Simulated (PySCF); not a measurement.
Proton-shift isomers of CC(=O)CC#N. Gas-phase values, no solvent. One relaxed conformer stands for each flexible species; it need not be the lowest. Strings in code marks are SMILES.

The S1–T1 gap (TDA) from two functionals at the same geometries (CAM-B3LYP-D3(BJ)/def2-TZVP), both in PySCF: PBE-D3(BJ)/def2-TZVP and CAM-B3LYP-D3(BJ)/def2-TZVP. Excitations are Tamm–Dancoff values on a coarser integration grid. The basis has no diffuse functions, so Rydberg states are missing or too high.

```tsv
species	PBE-D3(BJ)/def2-TZVP (eV)
`C(=O)(CC#N)C`	0.59
`C(#N)CC(=C)O`	1.33
`C(/C#N)=C(/O)C`	1.90
```

### Question
What does CAM-B3LYP-D3(BJ)/def2-TZVP give for each?

### Answer

- `C(=O)(CC#N)C`: 0.60
- `C(#N)CC(=C)O`: 2.11
- `C(/C#N)=C(/O)C`: 2.41
Over these rows, drawn at random from the members with no instability flagged (it was tested for open shells, ions and some series alone), PBE minus CAM-B3LYP-D3(BJ): mean -0.43 eV, from -0.78 eV to -0.01 eV.
